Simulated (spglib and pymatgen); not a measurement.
Space group R-3m, hexagonal axes (No. 166); a = 5.928 Å, b = 5.928 Å, c = 29.385 Å, α = 90.00°, β = 90.00°, γ = 120.00°

```
atom  site  symmetry       x       y       z
----  ----  --------  ------  ------  ------
Ba      6c        3m  0.0000  0.0000  0.2860
Ba      6c        3m  0.0000  0.0000  0.1288
Er      3a       -3m  0.0000  0.0000  0.0000
Ru      6c        3m  0.0000  0.0000  0.4133
Ru      3b       -3m  0.0000  0.0000  0.5000
O      18h        .m  0.1744  0.3488  0.0431
O      18h        .m  0.0228  0.5114  0.1241
```

Problem. Decompose the zone-centre vibrations into irreducible representations and say which are IR or Raman active.

Solution. Point group -3m, 20 atoms in the primitive cell, 60 modes. Γ = 7A1g + 2A2g + 9Eg + 2A1u + 9A2u + 11Eu. Acoustic: A2u + Eu. IR active: 8A2u + 10Eu. Raman active: 7A1g + 9Eg. Silent: 2A2g + 2A1u. (Labels as in phonopy's character tables, standard setting.)

Structure: Materials Project mp-984788, relaxed with DFT. Analysis: spglib and pymatgen, 0.01 Å.
